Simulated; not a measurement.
A user runs the unnamed code on InN (F-43m, 2 atoms in the cell) and asks whether the run is sound. The aim is a self-consistent single point with DFT, PBE, plane waves, PAW files.

Cell that was meant: a = 3.5896 Å, b = 3.5896 Å, c = 3.5896 Å, α = 60.00°, β = 60.00°, γ = 60.00°.

Part of the input:

Input for the unnamed code:
```yaml
    - { symbol: In, position_ang: [0.00000000, 0.00000000, 0.00000000] }
    - { symbol: N, position_ang: [1.26911650, 1.26911650, 1.26911650] }
basis:
  ecutwfc: 145.0
kpoints:
  mp_grid: { grid: [15, 15, 15] }
hamiltonian:
```

Output (repeated stretches shortened):

```
   [... lines left out ...]
Symmetry: 24 space group operations
Space group: F-43m (ITA 216), of the structure as read, at distance tolerance 3.2e-5 Å
k-points: 120 of 3375 (time reversal used)
Initial density: superposition of atomic densities (chi_scale 0.1, normalization cell, long waves kept (reshape's long-wave potential 0.00 eV rms))
Initial wavefunctions: pseudopotential atomic-orbital guess
Eigensolver: davidson
Functional: x = pbe(κ = 0.804, μ = 0.2195149727645171), c = pbe(β = 0.06672455060314922)
SCF iter   1: F=—  HF=-5935.594523 eV  |F-HF|=—  |Δ(HF+E_count)|=         —  Δρ=2.44e-1  dr2=1.11e1  ethr=3.10e-3  ⟨swp⟩=4.7  Hψ=8252  notcnv=0
all-band conjugate gradients solve this SCF's bands
preconditioner: auto → none
SCF iter   2: F=—  HF=-5929.610315 eV  |F-HF|=—  |Δ(HF+E_count)|=    5.98e0  S|Δr|=    0.00e0  Δρ=1.27e-1  dr2=2.97e0  ethr=3.10e-3  ⟨swp⟩=2.0  Hψ=4080  notcnv=0
   [... lines left out ...]
SCF iter   5: F=—  HF=-5927.643141 eV  |F-HF|=—  |Δ(HF+E_count)|=   7.85e-4  S|Δr|=    0.00e0  Δρ=3.82e-4  dr2=5.15e-5  ethr=7.57e-6  ⟨swp⟩=2.0  Hψ=2393  notcnv=0
SCF iter   6: F=—  HF=-5927.638253 eV  |F-HF|=—  |Δ(HF+E_count)|=   4.89e-3  S|Δr|=    0.00e0  Δρ=8.08e-5  dr2=1.17e-6  ethr=2.86e-7  ⟨swp⟩=2.0  Hψ=2641  notcnv=0
SCF iter   7: F=-5927.638252 eV  HF=-5927.638252 eV  |F-HF|=2.70e-8  |Δ(HF+E_count)|=   1.30e-7  S|Δr|=    0.00e0  Δρ=1.25e-5  dr2=4.03e-8  ethr=5.56e-10  ⟨swp⟩=5.0  Hψ=6944  notcnv=0
SCF 1 converged in 7 iterations: F = -5927.638252 eV  dr2 = 4.03e-8
Stability not checked (fill_not_monotonic)
Free energy (F): -5927.638252 eV
Internal energy: -5927.644254 eV  (E = F + TS)
E sigma→0 (E₀):  -5927.640253 eV
Entropy (-TS):   0.006001 eV (3.001 meV/atom)
Fermi energy:    9.681709 eV
--- Forces (eV/Å), atoms counted from 1 ---
  atom   1  In     0.00000000    -0.00000000     0.00000000
  atom   2  N     -0.00000000     0.00000000    -0.00000000
--- Stress (GPa, compression-positive) ---
       30.559456       0.000000      -0.000000
        0.000000      30.559456       0.000000
       -0.000000       0.000000      30.559456
  P = ⅓ Tr σ = 30.5595 GPa (305.595 kbar)
  The stress holds the Pulay correction. Without it, at fixed plane waves, as pw.x and ABINIT print it: P = -858.8595 GPa
```

Q: Can these results be used? Check the input.

A: The run is not sound. The fault is a basis or grid far too coarse for these potentials. The error of an incomplete plane-wave basis or grid does not cancel at such settings. To fix it, restore the cutoff that the potentials need and check convergence. The run converged in 7 iterations without an error; against the sound input the free energy goes up by 27.0 eV/atom and the pressure goes from -1.88 to 30.56 GPa. At a fixed set of plane waves, without the program's Pulay estimate, the pressure is -858.86 GPa against -2.06 GPa.

The sound input it was made from differs as follows (other fixes are possible):
```diff
-  ecutwfc: 145.0
+  ecutwfc: 420.0
```

With that input, the run converged in 14 iterations: free energy E − TS (on the zero of these files) -5981.6679 eV; top of the valence band (on the code's own zero) 8.79 eV; gap on the k-point mesh 0.00 eV; pressure -1.88 GPa (DFT, PBE, plane waves, PAW files).

On the sound input: the starting cell comes from a database of computed structures (which also holds hypothetical and non-ambient phases and stackings), without a prior relaxation at this level. Its lattice was rescaled by a random factor within 2.5 % of one. The unnamed code's pressure includes its estimate of the finite-basis (Pulay) stress.
